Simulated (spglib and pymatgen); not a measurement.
Space group R-3m, hexagonal axes (No. 166); a = b = 3.2335 Å, c = 15.6580 Å, α = β = 90.00°, γ = 120.00°

```
atom  site  symmetry       x       y       z
----  ----  --------  ------  ------  ------
Na      3b       -3m  0.0000  0.0000  0.5000
Mo      3a       -3m  0.0000  0.0000  0.0000
O       6c        3m  0.0000  0.0000  0.2651
```

**Question.** Generate every atomic position in the conventional cell.

**Answer.** 12 atoms, in fractional coordinates:

| atom | x | y | z |
|---|---|---|---|
| Na | 0.0000 | 0.0000 | 0.5000 |
| Na | 0.3333 | 0.6667 | 0.1667 |
| Na | 0.6667 | 0.3333 | 0.8333 |
| Mo | 0.0000 | 0.0000 | 0.0000 |
| Mo | 0.3333 | 0.6667 | 0.6667 |
| Mo | 0.6667 | 0.3333 | 0.3333 |
| O | 0.0000 | 0.0000 | 0.2651 |
| O | 0.0000 | 0.0000 | 0.7349 |
| O | 0.3333 | 0.6667 | 0.4016 |
| O | 0.3333 | 0.6667 | 0.9318 |
| O | 0.6667 | 0.3333 | 0.0682 |
| O | 0.6667 | 0.3333 | 0.5984 |

Structure: Materials Project mp-578610, relaxed with DFT. (spglib and pymatgen; tolerance 0.01 Å.)
